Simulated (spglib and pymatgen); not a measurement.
# La(Mo3S4)2 structure problem

A powder of La(Mo3S4)2 is trigonal.

Simulated powder pattern, Cu Kα1, λ = 1.54056 Å (kinematic, ideal powder, no thermal factors, no anomalous dispersion; the 18 strongest lines at most, above 1 %, up to 2θ = 90°):

```
2θ (°)  I/Imax (%)
------  ----------
13.49          100
18.97           58
19.29           46
23.08           17
23.62           20
30.25           16
30.67           60
33.55           52
40.63           46
41.60           64
43.39           51
43.85           28
45.94           84
50.54           17
52.50           19
59.86           26
62.92           17
70.96           19
```

What lattice and cell parameters give these lines?

Centring R, a = b = 9.194 Å, c = 11.552 Å, α = β = 90.00°, γ = 120.00°. Lines: 13.49° (1 0 -1 1), 18.97° (0 1 -1 2), 19.29° (1 1 -2 0), 23.08° (0003), 23.62° (0 2 -2 1), 30.25° (1 1 -2 3)+(2 -1 -1 3), 30.67° (3 -1 -2 1)+(2 1 -3 1), 33.55° (3 -2 -1 2)+(1 2 -3 2), 40.63° (0 1 -1 5), 41.60° (4 -3 -1 1)+(1 3 -4 1), 43.39° (2 1 -3 4)+(3 -1 -2 4), 43.85° (3 1 -4 2)+(4 -1 -3 2), 45.94° (4 -2 -2 3)+(2 2 -4 3), 50.54° (5 -2 -3 1)+(3 2 -5 1), 52.50° (5 -3 -2 2)+(2 3 -5 2), 59.86° (3 2 -5 4)+(5 -2 -3 4), 62.92° (4 -2 -2 6)+(2 2 -4 6), 70.96° (6 0 -6 0). The structure behind the pattern has space group R-3, hexagonal axes (No. 148); the lines alone need not fix it.

The structure is the DFT-relaxed one (GGA, GGA+U or r2SCAN) of Materials Project entry mp-1103974. Worked out with spglib and pymatgen to 0.01 Å.
